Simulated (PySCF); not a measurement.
Gas-phase reaction: 2 BH₂Cl → BH + H₂ + BHCl₂

Computed with PySCF (xtb for GFN2) and rigid-rotor harmonic-oscillator thermochemistry at 1 bar. † marks an energy on the PBE0/def2-TZVP geometry and frequencies; other levels use their own. CCSD(T) freezes the core. All species are closed-shell singlets. BH₂Cl: computed as isolated molecules; such fragments, hydroxides, amides, oligomers or adducts are transient or little studied in the gas. CCSD(T) isn't extrapolated to the basis-set limit; its ΔH°(298 K) is 348.8 kJ in def2-SVP and 344.1 kJ in def2-TZVPP. The harmonic model lacks anharmonicity and excited electronic states, which grow with temperature; levels with a mode under 35 cm⁻¹ are left out.

| level | ΔE electronic, kJ | ΔH°(298 K), kJ | ΔS°(298 K), J/K | ΔG°(1800 K), kJ |
|---|---|---|---|---|
| CCSD(T)/def2-SVP† | 372 | 349 | 102 | 143 |
| CCSD(T)/def2-TZVPP† | 367 | 344 | 102 | 138 |
| GFN2-xTB | 537 | 513 | 103 | 305 |
| PBE/def2-TZVP† | 401 | 378 | 102 | 172 |
| PBE0/def2-QZVP† | 407 | 384 | 102 | 179 |
| ωB97M-V/def2-TZVP† | 385 | 362 | 102 | 156 |
ΔH° is lowest at CCSD(T)/def2-TZVPP† and highest at GFN2-xTB. No reference value is set beside these.
